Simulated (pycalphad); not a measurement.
An equivalent pycalphad script:

```python
from pycalphad import Database, equilibrium, calculate, variables as v
import numpy as np
db = Database('COST507.tdb')
comps = ['MG', 'CU', 'AL', 'VA']
phases = ['ALCU_DELTA', 'ALCU_EPSILON', 'ALCU_ETA', 'ALCU_PRIME', 'ALCU_THETA', 'ALCU_ZETA', 'ALMG_BETA', 'ALMG_EPS', 'ALMG_GAMMA', 'BCC_A2', 'CUMG2', 'FCC_A1', 'GAMMA_D83', 'GAMMA_H', 'HCP_A3', 'LAVES_C15', 'LAVES_C36', 'LIQUID', 'QPHASE', 'SPHASE', 'TAU', 'VPHASE']
eq = equilibrium(db, comps, phases, {v.X('CU'): 0.013, v.X('AL'): 0.089, v.T: np.arange(1050, 349, -20), v.P: 101325, v.N: 1}, output=['HM', 'SM'])
```

All values are pycalphad results on the COST 507 light-alloy database (1999) (1 atm), not direct measurements. These are 1990s assessments: newer ones move some temperatures and phases. Phase fractions are per mole of atoms. Kinetics are ignored, which matters at the lower temperatures.

Results at three of the temperatures:

```
T = 870.00 K, P = 101325 Pa, N = 1 mol of atoms
G = -40357 J/mol, H = 23311 J/mol, S = 73.18 J/(mol K)  (SER reference)
chemical potentials (J/mol): Mg -38238, Cu -92826, Al -54068
phase             fraction      x(Mg)      x(Cu)      x(Al)
LIQUID              1.0000     0.8980     0.0130     0.0890
```

```
T = 810.00 K, P = 101325 Pa, N = 1 mol of atoms
G = -36216 J/mol, H = 16882 J/mol, S = 65.55 J/(mol K)  (SER reference)
chemical potentials (J/mol): Mg -34604, Cu -82431, Al -45723
phase             fraction      x(Mg)      x(Cu)      x(Al)
HCP_A3              0.5957     0.9604   3.49e-05     0.0396
LIQUID              0.4043     0.8061     0.0321     0.1618
```

```
T = 590.00 K, P = 101325 Pa, N = 1 mol of atoms
G = -23470 J/mol, H = 7210 J/mol, S = 52.00 J/(mol K)  (SER reference)
chemical potentials (J/mol): Mg -22393, Cu -75145, Al -26782
phase             fraction      x(Mg)      x(Cu)      x(Al)
HCP_A3              0.9207     0.9421    2.4e-07     0.0579
QPHASE              0.0571     0.3750     0.1875     0.4375
TAU                 0.0222     0.4129     0.1033     0.4838
```

Changes of the phase set, refined by bisection:

```csv
T (K),phases above,phases below
864.3,liquid,hcp + liquid
755.1,hcp + liquid,hcp + LAVES_C36 + liquid
729.7,hcp + LAVES_C36 + liquid,hcp + LAVES_C36 + QPHASE
711.6,hcp + LAVES_C36 + QPHASE,hcp + QPHASE
601.9,hcp + QPHASE,hcp + QPHASE + TAU
532.5,hcp + QPHASE + TAU,hcp + TAU
472.9,hcp + TAU,ALMG_GAMMA + hcp + TAU
```

Database names, with the compositions (at.%) that they take in these runs: LAVES_C36: Al 36 Mg 33 Cu 30; QPHASE: Al 44 Mg 37 Cu 19; TAU: Al 48-50 Mg 40 Cu 10; ALMG_GAMMA: Mg 59 Al 41. HCP_A3 is hcp.
